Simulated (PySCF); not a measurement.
Gas-phase reaction: 2 ZrCl2(OH)2 + 3 O2 ⇌ ZrCl4 + 4 HO2 + ZrO2

Method: PySCF energies (xtb for GFN2) plus ideal-gas RRHO corrections (1 bar). † marks an energy on the PBE0/def2-TZVP geometry and frequencies; other levels use their own. CCSD(T) freezes the core. Open shells (unrestricted): O2 (multiplicity 3), HO2 (multiplicity 2); the rest are closed-shell singlets. GFN2 has no spin-polarisation term. B3LYP is the form with VWN-RPA correlation. Zr: scalar-relativistic def2 core potential, no spin-orbit coupling. ZrCl2(OH)2: computed as isolated molecules; such fragments, hydroxides, amides, oligomers or adducts are transient or little studied in the gas. CCSD(T) isn't extrapolated to the basis-set limit. Warning, large T1 diagnostic: ZrO2 (CCSD(T)/def2-SVP†).

```tsv
level	ΔH°(298 K), kJ
B3LYP/def2-TZVP†	1145
BLYP/def2-TZVP†	1085
CCSD(T)/def2-SVP†	(withheld)
GFN2-xTB	877
HF/def2-TZVP†	(withheld)
M06-2X/def2-TZVP†	(withheld)
PBE/def2-SVP	1148
PBE/def2-TZVP†	(withheld)
PBE0/def2-TZVP	1153
LDA/def2-TZVP†	1149
ωB97X-V/def2-TZVP†	1196
```

Task: Some entries are withheld; supply them.

Result: 
- CCSD(T)/def2-SVP†, ΔH°(298 K), kJ: 1243
- HF/def2-TZVP†, ΔH°(298 K), kJ: 1295
- M06-2X/def2-TZVP†, ΔH°(298 K), kJ: 1213
- PBE/def2-TZVP†, ΔH°(298 K), kJ: 1087
